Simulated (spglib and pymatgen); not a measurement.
# V3Sn structure problem

Space group Pm-3n (No. 223); a = 4.939 Å, b = 4.939 Å, c = 4.939 Å, α = 90.00°, β = 90.00°, γ = 90.00°

| atom | site | symmetry | x | y | z |
|---|---|---|---|---|---|
| V | 6c | -4m.2 | 0.0000 | 0.5000 | 0.2500 |
| Sn | 2a | m-3. | 0.0000 | 0.0000 | 0.0000 |

Q: List the strongest reflections for Mo Kα radiation (λ = 0.71073 Å).

A: Simulated powder pattern, Mo Kα, λ = 0.71073 Å (kinematic, ideal powder, no thermal factors, no anomalous dispersion; the 30 strongest lines at most, above 1 %, up to 2θ = 45°):

| 2θ (°) | d (Å) | I/Imax (%) | hkl |
|---|---|---|---|
| 11.68 | 3.492 | 34 | (110) |
| 16.55 | 2.469 | 44 | (200) |
| 18.52 | 2.209 | 45 | (210) |
| 20.30 | 2.016 | 100 | (211) |
| 23.49 | 1.746 | 5.8 | (220) |
| 26.31 | 1.562 | 8.5 | (310) |
| 30.07 | 1.370 | 9.4 | (320) |
| 31.24 | 1.320 | 53 | (321) |
| 33.46 | 1.235 | 13 | (400) |
| 35.55 | 1.164 | 5.2 | (411)+(330) |
| 37.54 | 1.104 | 14 | (420) |
| 38.51 | 1.078 | 7.6 | (421) |
| 39.45 | 1.053 | 12 | (332) |
| 41.28 | 1.008 | 2.1 | (422) |
| 43.05 | 0.969 | 5.5 | (431)+(510) |

Structure: Materials Project mp-21342, relaxed with DFT. Analysis: spglib and pymatgen, 0.01 Å.
